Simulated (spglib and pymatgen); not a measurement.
```
CELL_PARAMETERS angstrom
      6.82764     0.00000     0.00000
     -3.41382     5.91291     0.00000
      0.00000     0.00000     3.84964
ATOMIC_POSITIONS crystal
  Tm 0.00000 0.41635 0.50000
  Tm 0.41635 0.00000 0.50000
  Tm 0.58365 0.58365 0.50000
  Al 0.00000 0.76442 0.00000
  Al 0.76442 0.00000 0.00000
  Al 0.23558 0.23558 0.00000
  Ni 0.33333 0.66667 0.00000
  Ni 0.66667 0.33333 0.00000
  Ni 0.00000 0.00000 0.50000
```

Q: Give the reciprocal lattice vectors (with 2π) and the volume of the Brillouin zone.

A: rows in 1/Å:
```
0.9203  0.5313  0.0000
0.0000  1.0626  0.0000
0.0000  0.0000  1.6321
```

Zone volume 1.596 Å⁻³.

Q: Reduce the Γ-centred 6×6×9 Monkhorst–Pack mesh by symmetry and time reversal: how many points are left?

A: 35 of 324.

Coordinates from mp-1087523 of the Materials Project (computed, not measured). Analysis: spglib and pymatgen, 0.01 Å.
